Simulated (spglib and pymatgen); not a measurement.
Space group Fm-3m (No. 225); a = b = c = 8.003 Å, α = β = γ = 90.00°

| atom | site | symmetry | x | y | z |
|---|---|---|---|---|---|
| K | 8c | -43m | 0.2500 | 0.2500 | 0.2500 |
| Ni | 4a | m-3m | 0.0000 | 0.0000 | 0.0000 |
| F | 24e | 4m.m | 0.0000 | 0.0000 | 0.2228 |

Problem. How many optical modes are there at Γ, of which symmetry, and which show in IR and Raman spectra?

Solution. Point group m-3m, 9 atoms in the primitive cell, 27 modes. Γ = A1g + Eg + T1g + 2T2g + 4T1u + T2u. Acoustic: T1u. IR active: 3T1u. Raman active: A1g + Eg + 2T2g. Silent: T1g + T2u. (Labels as in phonopy's character tables, standard setting.)

Structure: Materials Project mp-605034, relaxed with DFT. (spglib and pymatgen; tolerance 0.01 Å.)
